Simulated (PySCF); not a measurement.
Isomers of C2H6N2O. All species are isolated molecules in the gas phase. One relaxed conformer stands for each flexible species; it need not be the lowest. Strings in code marks are SMILES.

Method: PBE-D3(BJ)/def2-TZVP // r2SCAN-D4/def2-TZVP (PySCF). All candidates: neutral, multiplicity 1. Excitations are Tamm–Dancoff values on a coarser integration grid. The basis has no diffuse functions, so Rydberg states are missing or too high.

```json
{
 "LUMO": "-0.32 eV",
 "HOMO–LUMO gap": "5.42 eV",
 "S1 excitation (TDA)": "5.54 eV"
}
```

### Question
Which member has these values?
(A) `N/C=N/CO` (C–N–C–O torsion 116°, N–C–O–H torsion 46°)
(B) `[H]/N=C/OCN`
(C) `[H]/N=C(\O)NC` (C–N–C–O torsion -171°, N–C–O–H torsion -2°)
(D) `NC/N=C/O`

### Answer
B, `[H]/N=C/OCN`. The others give `N/C=N/CO` (C–N–C–O torsion 116°, N–C–O–H torsion 46°): -0.52 eV, 5.22 eV, 5.55 eV; `[H]/N=C(\O)NC` (C–N–C–O torsion -171°, N–C–O–H torsion -2°): -0.15 eV, 5.26 eV, 5.30 eV; `NC/N=C/O`: -0.73 eV, 4.97 eV, 5.20 eV
